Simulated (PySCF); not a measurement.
Gas-phase reaction: C₂F₆ + 2 CHF ⇌ 2 CHF₂ + C₂F₄

Energies from PySCF (xtb for GFN2), thermal terms from the rigid-rotor harmonic-oscillator model, ideal gas at 1 bar. † marks an energy on the PBE0/def2-TZVP geometry and frequencies; other levels use their own. 6-31G* has spherical d functions here. Open shells (unrestricted): CHF₂ (multiplicity 2); the rest are closed-shell singlets. GFN2 has no spin-polarisation term. B3LYP is the form with VWN-RPA correlation. CHF, CHF₂: computed as isolated molecules; such fragments, hydroxides, amides, oligomers or adducts are transient or little studied in the gas. The harmonic model lacks anharmonicity and excited electronic states, which grow with temperature; levels with a mode under 35 cm⁻¹ are left out. Internal rotation in C₂F₆ is treated as a harmonic vibration of one conformer, which makes the entropy rough.

```tsv
level	ΔE electronic, kJ	ΔH°(298 K), kJ	ΔS°(298 K), J/K	ΔG°(2500 K), kJ
B3LYP/6-31G*	-148	-135	31	-193
BLYP/def2-TZVP†	-185	-173	32	-234
GFN2-xTB	-230	-220	29	-277
HF/6-31G*	-127	-114	33	-176
PBE0/def2-SVP†	-185	-172	32	-233
ωB97M-V/def2-TZVP†	-116	-104	32	-164
ωB97X-V/def2-TZVP†	-133	-121	32	-182
```
ΔH° is lowest at GFN2-xTB and highest at ωB97M-V/def2-TZVP†. No reference value is set beside these.
